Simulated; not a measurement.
One start relaxed at several levels (unnamed code in def2-TZVP; the program runs unrestricted): BH3(SMe2), multiplicity 3.

```xyz
13

B      1.3587     0.3277     1.0513
H      1.9756    -0.5591     1.3365
H      1.7024     0.8564     0.0038
H      1.1532     1.0891     1.9416
C     -0.1012    -1.3858    -0.8353
S     -0.3956    -0.4438     0.6716
C     -1.2663     1.0120    -0.1193
H      0.4345    -0.8164    -1.5502
H     -1.0402    -1.7230    -1.2567
H      0.4761    -2.2458    -0.4966
H     -0.6143     1.4518    -0.8634
H     -1.4636     1.7464     0.6535
H     -2.2193     0.6905    -0.5368
```
Charge 0, spin multiplicity 3.

Bonds are judged by distance (1.2 times the sum of covalent radii, 1.32 for bridging hydrogen, 1.5 where pieces are held stiffly; atoms across a flat four-ring of two O, N, S or halogen bridges, and doubly bridged s-block atoms, are not joined).

The multiplicity alone is fixed; the levels may sit in different spatial states.

```csv
level,first stationary point,lowering from it (kcal/mol),final structure,point group,B–S bonds (Å),C–S bonds (Å),B–H bonds (Å),lowest mode (cm⁻¹),"rough cost (core-s, shared machine)"
PBE,minimum of the loosely bound pieces,0.0,complex of CH6BS + CH3 (closest contact H···H 2.8 Å),C1,1.850,1.804,1.209 to 1.250,27,2000
r2SCAN,minimum of the loosely bound pieces,0.0,complex of CH6BS + CH3 (closest contact H···H 2.9 Å),C1,1.849,1.795,1.203 to 1.245,30,3000
B3LYP (VWN5),very flat minimum (lowest mode 20 cm⁻¹; its symmetry is not resolved),0.0,complex of CH6BS + CH3 (closest contact H···H 2.9 Å),C1,1.867,1.805,1.201 to 1.242,20,2000
PBE0,minimum of the loosely bound pieces,0.0,___,C1,___,___,1.203 to 1.245,25,2000
```

Question: Estimate the withheld PBE0 entries.

Answer: 
- PBE0, final structure: complex of CH6BS + CH3 (closest contact H···H 2.7 Å)
- PBE0, B–S bonds (Å): 1.848
- PBE0, C–S bonds (Å): 1.787

At the end point <S²> = 2.01. Which piece holds the spin is not read from the run. Distances between the pieces and their soft modes are only loosely converged.
PBE: At this level the state lies 69.4 kcal/mol above the end found at multiplicity 1.
r2SCAN: At this level the state lies 67.1 kcal/mol above the end found at multiplicity 1.
B3LYP (VWN5): At this level the state lies 66.8 kcal/mol above the end found at multiplicity 1.
PBE0: At this level the state lies 71.5 kcal/mol above the end found at multiplicity 1.
